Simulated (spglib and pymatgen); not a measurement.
Simulated powder pattern, Cu Kα1, λ = 1.54056 Å (kinematic, ideal powder, no thermal factors, no anomalous dispersion; the 14 strongest lines at most, above 1 %, up to 2θ = 90°):

```csv
2θ (°),I/Imax (%)
29.29,17
29.84,38
30.17,100
32.96,45
37.30,23
41.90,11
42.31,34
48.48,21
53.18,20
54.98,11
56.10,12
57.85,12
64.36,9.6
69.14,11
```

### Question
To which candidate does the pattern belong?
A. BaNd2PdO5, P4/mbm (No. 127), a = b = 6.8125 Å, c = 5.9830 Å, α = β = γ = 90.00°
B. BaNd2CuO5, P4/mbm (No. 127), a = b = 6.7658 Å, c = 5.8837 Å, α = β = γ = 90.00°
C. BaTb2PdO5, P4/mbm (No. 127), a = b = 6.6117 Å, c = 5.9317 Å, α = β = γ = 90.00°

### Answer
A, BaNd2PdO5, P4/mbm (No. 127), a = b = 6.8125 Å, c = 5.9830 Å, α = β = γ = 90.00°

Other candidates: BaTb2PdO5, DFT-relaxed, Materials Project mp-9760; BaNd2CuO5, DFT-relaxed, Materials Project mp-6704.

Structure: Materials Project mp-8514, relaxed with DFT. Analysis: spglib and pymatgen, 0.01 Å.
